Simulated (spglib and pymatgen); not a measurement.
Simulated powder pattern, Cu Kα, λ = 1.54184 Å (kinematic, ideal powder, no thermal factors, no anomalous dispersion; the 14 strongest lines at most, above 1 %, up to 2θ = 90°):

| 2θ (°) | I/Imax (%) |
|---|---|
| 21.78 | 16 |
| 37.70 | 100 |
| 41.10 | 67 |
| 43.32 | 70 |
| 43.96 | 22 |
| 44.24 | 43 |
| 46.11 | 14 |
| 47.36 | 14 |
| 68.07 | 19 |
| 70.37 | 28 |
| 71.95 | 15 |
| 72.61 | 20 |
| 77.39 | 14 |
| 80.52 | 23 |

Question: Which structure gives this pattern?
(A) FeS2, Pnnm (No. 58), a = 4.4256 Å, b = 5.3965 Å, c = 3.3777 Å, α = β = γ = 90.00°
(B) Fe3Ge, Pm-3m (No. 221), a = b = c = 3.6605 Å, α = β = γ = 90.00°
(C) WC, P-6m2 (No. 187), a = b = 2.9166 Å, c = 2.8394 Å, α = β = 90.00°, γ = 120.00°
(D) Fe7W6, R-3m, hexagonal axes (No. 166), a = b = 4.7716 Å, c = 25.9274 Å, α = β = 90.00°, γ = 120.00°

Answer: D, Fe7W6, R-3m, hexagonal axes (No. 166), a = b = 4.7716 Å, c = 25.9274 Å, α = β = 90.00°, γ = 120.00°

Other candidates: WC, DFT-relaxed, Materials Project mp-1894; FeS2, DFT-relaxed, Materials Project mp-1522; Fe3Ge, DFT-relaxed, Materials Project mp-20344.

The structure is the DFT-relaxed one (GGA, GGA+U or r2SCAN) of Materials Project entry mp-1473. Worked out with spglib and pymatgen to 0.01 Å.
